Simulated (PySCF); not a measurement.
Gas-phase reaction: GeH2 + 2 GeHCl3 → 2 GeCl3 + GeH4

Computed with PySCF and rigid-rotor harmonic-oscillator thermochemistry at 1 bar. † marks an energy on the PBE0/def2-TZVP geometry and frequencies; other levels use their own. 6-31G* has spherical d functions here. Open shells (unrestricted): GeCl3 (multiplicity 2); the rest are closed-shell singlets. B3LYP is the form with VWN-RPA correlation. Ge: all electrons, no relativistic terms. GeH2, GeCl3: computed as isolated molecules; such fragments, hydroxides, amides, oligomers or adducts are transient or little studied in the gas. The harmonic model lacks anharmonicity and excited electronic states, which grow with temperature; levels with a mode under 35 cm⁻¹ are left out.

ΔH° and ΔS° at 298 K: B3LYP/6-31G* 38 kJ, 13 J/K; HF/6-31G* 37 kJ, 8 J/K; PBE/def2-TZVP† 27 kJ, 10 J/K; r2SCAN/def2-TZVP† 25 kJ, 10 J/K.

Task: With the heat capacities included, give log10 K (1 bar) at 500, 800, 1000, 1600, 2500 K from B3LYP/6-31G*, HF/6-31G*, PBE/def2-TZVP†, r2SCAN/def2-TZVP†.

Result: 
```
T (K)  B3LYP/6-31G*  HF/6-31G*  PBE/def2-TZVP†  r2SCAN/def2-TZVP†
-----  ------------  ---------  --------------  -----------------
500            -3.3       -3.5            -2.3               -2.1
800            -1.8       -2.1            -1.3               -1.2
1000           -1.4       -1.6            -0.9               -0.9
1600           -0.7       -0.9            -0.5               -0.4
2500           -0.3       -0.5            -0.2               -0.2
```
